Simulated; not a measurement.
Spectroscopic constants of SiF, multiplicity 2 (the spin of the measured ground state).

```csv
level,bond energy D_e (kcal/mol)
SVWN5/def2-TZVPP,166.08
PBE/def2-TZVPP,145.20
r2SCAN/def2-TZVPP,140.20
B97M-V/def2-TZVPP,141.08
B3LYP/def2-TZVPP,140.52
PBE0/def2-TZVPP,137.90
BHLYP/def2-TZVPP,132.29
CAM-B3LYP/def2-TZVPP,142.76
wB97X-V/def2-TZVPP,142.21
wB97M-V/def2-TZVPP,142.56
B2PLYP/def2-TZVPP,140.46
CCSD/def2-TZVPP,132.62
CCSD/def2-QZVPP,136.35
CCSD(T)/def2-TZVPP,135.67
CCSD(T)/def2-QZVPP,139.68
```

The rows run from 132.29 (BHLYP/def2-TZVPP) to 166.08 kcal/mol (SVWN5/def2-TZVPP). From def2-TZVPP to def2-QZVPP CCSD(T) changes by 4.01. The 11 functionals in def2-TZVPP without D3 or D4 span 33.78, from BHLYP to SVWN5.

D_e counts from the fitted minimum to each atom's lowest state at the same level, without counterpoise.

Frozen-core correlation.

The values were computed with Gaussian orbitals. Each number belongs to the level named beside it.
